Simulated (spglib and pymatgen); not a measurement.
## CeIn7Pt2 in I4/mmm

Space group I4/mmm (No. 139); a = b = 4.5926 Å, c = 23.2672 Å, α = β = γ = 90.00°

```
atom  site  symmetry       x       y       z
----  ----  --------  ------  ------  ------
Ce      2a     4/mmm  0.0000  0.0000  0.0000
In      8g      2mm.  0.0000  0.5000  0.1064
In      2b     4/mmm  0.0000  0.0000  0.5000
In      4d      -4m2  0.0000  0.5000  0.2500
Pt      4e       4mm  0.0000  0.0000  0.3204
```

Q: Do the factor-group analysis of the Γ-point phonons.

A: Point group 4/mmm, 10 atoms in the primitive cell, 30 modes. Γ = 2A1g + 2B1g + 4Eg + 5A2u + B2u + 6Eu. Acoustic: A2u + Eu. IR active: 4A2u + 5Eu. Raman active: 2A1g + 2B1g + 4Eg. Silent: B2u. (Labels as in phonopy's character tables, standard setting.)

Q: Which tensor components does the point group allow?

A: 
| Item | Value |
|---|---|
| Point group | 4/mmm |
| Centre of inversion | yes |
| Chiral (Sohncke) group | no |
| Spontaneous polarisation | forbidden |
| Dielectric tensor | 2 independent; non-zero ε11, ε22, ε33 |
| Piezoelectric tensor | all zero |
| Elastic tensor | 6 independent; non-zero C11, C12, C13, C22, C23, C33, C44, C55, C66 |

(Cartesian frame: a along x, b in the xy plane; Voigt indices.)

Coordinates from mp-605867 of the Materials Project (computed, not measured). (spglib and pymatgen; tolerance 0.01 Å.)
